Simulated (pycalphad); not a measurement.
Effect of Cu content in Al-Cu

All values are pycalphad results on the COST 507 light-alloy database (1999) (1 atm), not direct measurements. The data set is of 1999 and partly superseded. Amounts are mole fractions of atoms.

| alloy | liquidus (K) | first solid | solidus (K) | phases at 570 K |
|---|---|---|---|---|
| Al-13.67Cu (wt.%) | 896 | fcc | 821 | fcc 0.81, ALCU_THETA 0.19 |
| Al-44.24Cu (wt.%) | 856 | ALCU_THETA | 821 | ALCU_THETA 0.76, fcc 0.24 |
| Al-58.87Cu (wt.%) | 947 | ALCU_EPSILON | 869 | ALCU_THETA 0.73, ALCU_ETA 0.27 |
| Al-70.53Cu (wt.%) | 1110 | ALCU_EPSILON | 869 | ALCU_ETA 0.94, ALCU_ZETA 0.06 |
| Al-87.95Cu (wt.%) | (withheld) | (withheld) | (withheld) | (withheld) |

### Question
What belongs in the gaps?

### Answer

- Al-87.95Cu (wt.%), liquidus (K): 1318
- Al-87.95Cu (wt.%), first solid: bcc
- Al-87.95Cu (wt.%), solidus (K): 1318
- Al-87.95Cu (wt.%), phases at 570 K: GAMMA_D83 0.52, fcc 0.48

Database names, with the compositions (at.%) that they take in these runs: ALCU_THETA: Al 67 Cu 32; ALCU_EPSILON: Cu 54-57 Al 43-46; ALCU_ETA: Cu 50 Al 49; ALCU_ZETA: Cu 55 Al 45; GAMMA_D83: Cu 69 Al 31.
